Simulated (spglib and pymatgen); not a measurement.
# Pb(IO$_{3}$)$_{2}$: a form to analyse

Space group Pbcn (No. 60); a = 16.7674 Å, b = 5.5594 Å, c = 6.0672 Å, α = β = γ = 90.00°

| atom | site | symmetry | x | y | z |
|---|---|---|---|---|---|
| Pb | 4c | .2. | 0.0000 | 0.2571 | 0.2500 |
| I | 8d | 1 | 0.3378 | 0.2445 | 0.2013 |
| O | 8d | 1 | 0.6129 | 0.4072 | 0.0752 |
| O | 8d | 1 | 0.2082 | 0.4976 | 0.3514 |
| O | 8d | 1 | 0.4300 | 0.1022 | 0.1029 |

**Question.** Which reflections appear in the electron diffraction pattern down [100]?

**Answer.** one of each Friedel pair, out to 0.75 1/Å (kinematic intensities, thin crystal, no double diffraction; above 0.5 % of the strongest):

```tsv
hkl	g (1/Å)	d (Å)	I (%)
002	0.330	3.034	100
020	0.360	2.780	80
022	0.488	2.049	66
0 2 -2	0.488	2.049	66
004	0.659	1.517	4.2
040	0.719	1.390	32
024	0.751	1.331	21
0 2 -4	0.751	1.331	21
```

Structure: Materials Project mp-28857, relaxed with DFT. Worked out with spglib and pymatgen to 0.01 Å.
